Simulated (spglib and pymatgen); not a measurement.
Simulated powder pattern, Co Kα, λ = 1.79026 Å (kinematic, ideal powder, no thermal factors, no anomalous dispersion; the 14 strongest lines at most, above 1 %, up to 2θ = 90°):

| 2θ (°) | I/Imax (%) |
|---|---|
| 25.56 | 22 |
| 31.50 | 21 |
| 32.18 | 68 |
| 32.78 | 22 |
| 38.75 | 16 |
| 38.81 | 87 |
| 41.05 | 22 |
| 41.54 | 100 |
| 46.15 | 35 |
| 52.51 | 17 |
| 61.47 | 27 |
| 61.80 | 16 |
| 67.68 | 30 |
| 69.57 | 24 |

Problem. Which structure gives this pattern?
A. Dy2Si5Rh3, C2/c (No. 15), a = 11.0584 Å, b = 11.7602 Å, c = 5.6530 Å, α = γ = 90.00°, β = 118.11°
B. Dy2Si5Ni3, Ibam (No. 72), a = 9.5239 Å, b = 11.0360 Å, c = 5.6348 Å, α = β = γ = 90.00°
C. Dy2Si5Rh3, Ibam (No. 72), a = 9.8923 Å, b = 11.6191 Å, c = 5.7609 Å, α = β = γ = 90.00°
D. Dy5(SiB4)2, P4/mbm (No. 127), a = b = 7.2218 Å, c = 8.0945 Å, α = β = γ = 90.00°

Solution. D, Dy5(SiB4)2, P4/mbm (No. 127), a = b = 7.2218 Å, c = 8.0945 Å, α = β = γ = 90.00°

Other candidates: Dy2Si5Rh3, DFT-relaxed, Materials Project mp-14245; Dy2Si5Ni3, DFT-relaxed, Materials Project mp-15205; Dy2Si5Rh3, DFT-relaxed, Materials Project mp-1188825.

Structure: Materials Project mp-1212823, relaxed with DFT. By spglib and pymatgen, symprec 0.01 Å.
